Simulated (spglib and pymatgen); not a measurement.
```cif
data_O48Os16Rb8
_chemical_formula_sum 'Rb8 Os16 O48'
_space_group_name_H-M_alt 'Fd-3m :1'
_space_group_IT_number 227
_space_group_name_Hall 'F 4d 2 3 -1d'
_cell_length_a 10.15199
_cell_length_b 10.15199
_cell_length_c 10.15199
_cell_angle_alpha 90.000
_cell_angle_beta 90.000
_cell_angle_gamma 90.000
loop_
_atom_site_label
_atom_site_type_symbol
_atom_site_symmetry_multiplicity
_atom_site_Wyckoff_symbol
_atom_site_fract_x
_atom_site_fract_y
_atom_site_fract_z
_atom_site_occupancy
Rb1 Rb 8 a 0.00000 0.00000 0.00000 1
Os1 Os 16 d 0.62500 0.62500 0.62500 1
O1 O 48 f 0.00000 0.00000 0.30968 1
```

Question: What layers does a cut along (111) meet, and what is the surface unit cell?

Answer: Surface mesh 7.179 Å × 7.179 Å, angle 120.0°, area 44.63 Å². The stacking repeats (up to a lateral shift) every 5.861 Å. Layers (atoms within 0.1 Å grouped), per mesh:

| layer | height (Å) | atoms | gap to next (Å) |
|---|---|---|---|
| 1 | 0.00 | O3 | 0.38 |
| 2 | 0.38 | Os3 | 0.38 |
| 3 | 0.77 | O3 | 1.47 |
| 4 | 2.23 | O3 | 0.35 |
| 5 | 2.58 | Rb | 0.73 |
| 6 | 3.31 | Os | 0.73 |
| 7 | 4.05 | Rb | 0.35 |
| 8 | 4.40 | O3 | 1.47 |

Structure: Materials Project mp-5050, relaxed with DFT. (spglib and pymatgen; tolerance 0.01 Å.)
